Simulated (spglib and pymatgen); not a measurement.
```cif
data_F24K4Rb8V4
_chemical_formula_sum 'K4 Rb8 V4 F24'
_space_group_name_H-M_alt 'Fm-3m'
_space_group_IT_number 225
_space_group_name_Hall '-F 4 2 3'
_cell_length_a 8.85353
_cell_length_b 8.85353
_cell_length_c 8.85353
_cell_angle_alpha 90.000
_cell_angle_beta 90.000
_cell_angle_gamma 90.000
loop_
_atom_site_label
_atom_site_type_symbol
_atom_site_symmetry_multiplicity
_atom_site_Wyckoff_symbol
_atom_site_fract_x
_atom_site_fract_y
_atom_site_fract_z
_atom_site_occupancy
K1 K 4 b 0.50000 0.50000 0.50000 1
Rb1 Rb 8 c 0.25000 0.25000 0.25000 1
V1 V 4 a 0.00000 0.00000 0.00000 1
F1 F 24 e 0.00000 0.00000 0.21924 1
```

Question: How many optical modes are there at Γ, of which symmetry, and which show in IR and Raman spectra?

Answer: Point group m-3m, 10 atoms in the primitive cell, 30 modes. Γ = A1g + Eg + T1g + 2T2g + 5T1u + T2u. Acoustic: T1u. IR active: 4T1u. Raman active: A1g + Eg + 2T2g. Silent: T1g + T2u. (Labels as in phonopy's character tables, standard setting.)

Question: Can this crystal be polar, piezoelectric or chiral, and how many independent tensor components has it?

Answer: 
- Point group = m-3m
- Centre of inversion = yes
- Chiral (Sohncke) group = no
- Spontaneous polarisation = forbidden
- Dielectric tensor = 1 independent; non-zero ε11, ε22, ε33
- Piezoelectric tensor = all zero
- Elastic tensor = 3 independent; non-zero C11, C12, C13, C22, C23, C33, C44, C55, C66

(Cartesian frame: a along x, b in the xy plane; Voigt indices.)

The structure is the DFT-relaxed one (GGA, GGA+U or r2SCAN) of Materials Project entry mp-557411. Analysis: spglib and pymatgen, 0.01 Å.
